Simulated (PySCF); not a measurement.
Gas-phase reaction: 2 BCl2 + N2H2 + Cl2 + 4 H = 2 BCl3.NH3

Energies from PySCF (xtb for GFN2), thermal terms from the rigid-rotor harmonic-oscillator model, ideal gas at 1 bar. † marks an energy on the PBE0/def2-TZVP geometry and frequencies; other levels use their own. MP2 and CCSD(T) freeze the core. Open shells (unrestricted): BCl2 (multiplicity 2), H (multiplicity 2); the rest are closed-shell singlets. GFN2 has no spin-polarisation term. B3LYP is the form with VWN-RPA correlation. Adducts (BCl3.NH3) have no counterpoise correction, and HF, PBE, BLYP, B3LYP and PBE0 lack dispersion. BCl3.NH3: computed as isolated molecules; such fragments, hydroxides, amides, oligomers or adducts are transient or little studied in the gas. MP2 isn't extrapolated to the basis-set limit; its ΔH°(298 K) is -2086.9 kJ in def2-SVP and -2111.8 kJ in def2-TZVPP. CCSD(T) isn't extrapolated to the basis-set limit; its ΔH°(298 K) is -2066.6 kJ in def2-SVP and -2089.7 kJ in def2-TZVPP. The harmonic model lacks anharmonicity and excited electronic states, which grow with temperature; levels with a mode under 35 cm⁻¹ are left out. Internal rotation in BCl3.NH3 is treated as a harmonic vibration of one conformer, which makes the entropy rough.

| level | ΔE electronic, kJ | ΔH°(298 K), kJ | ΔS°(298 K), J/K | ΔG°(600 K), kJ |
|---|---|---|---|---|
| B3LYP/def2-TZVP† | -2136 | -2011 | -778 | -1540 |
| BLYP/def2-TZVP† | -2051 | -1926 | -778 | -1454 |
| CCSD(T)/def2-SVP† | -2192 | -2067 | -778 | -1595 |
| GFN2-xTB | -2179 | -2068 | -747 | -1618 |
| MP2/def2-SVP† | -2212 | -2087 | -778 | -1616 |
| MP2/def2-TZVPP† | -2237 | -2112 | -778 | -1641 |
| PBE/def2-SVP | -2174 | -2054 | -770 | -1588 |
| PBE0/def2-SVP† | -2242 | -2117 | -778 | -1646 |
| PBE0/def2-TZVP | -2175 | -2050 | -778 | -1579 |
| r2SCAN/def2-TZVP† | -2182 | -2057 | -778 | -1586 |
| LDA/def2-TZVP† | -2398 | -2272 | -778 | -1801 |
ΔH° is lowest at LDA/def2-TZVP† and highest at BLYP/def2-TZVP†. No reference value is set beside these.
